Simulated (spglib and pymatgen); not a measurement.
## Cs$_{3}$GaF$_{6}$ structure problem

This cell was written in a non-standard basis with a shifted origin.

```xyz
10
Lattice="5.9986 0.8954 2.7256 -1.7364 -5.9832 -2.3238 -2.2975 -6.9706 -8.8755" Properties=species:S:1:pos:R:3 pbc="T T T"
Cs    -0.7977    -9.9736    -7.5888
Cs    -0.5743    -4.9695    -1.6135
Cs     1.2763    -8.0071    -4.6885
F      3.6309    -1.2529     0.8405
F      2.3715    -5.2085    -3.1993
F      0.0668    -1.7849    -0.7789
F     -1.8972    -8.1689    -5.7618
F     -1.1925    -5.7405    -4.8186
F      2.5992    -4.8078    -0.5402
Ga     3.3503    -6.0406    -1.7882
```

Q: Reduce this cell to its standard setting and name the space group.

A: Cubic, point group m-3m, Pearson symbol cF40; the primitive cell holds 10 atoms. Sites, in one of the equivalent choices of origin:

Space group Fm-3m (No. 225); a = b = c = 9.404 Å, α = β = γ = 90.00°

| atom | site | symmetry | x | y | z |
|---|---|---|---|---|---|
| Cs | 8c | -43m | 0.2500 | 0.2500 | 0.2500 |
| Cs | 4b | m-3m | 0.5000 | 0.5000 | 0.5000 |
| Ga | 4a | m-3m | 0.0000 | 0.0000 | 0.0000 |
| F | 24e | 4m.m | 0.0000 | 0.0000 | 0.2029 |

Coordinates from mp-1113117 of the Materials Project (computed, not measured). By spglib and pymatgen, symprec 0.01 Å.
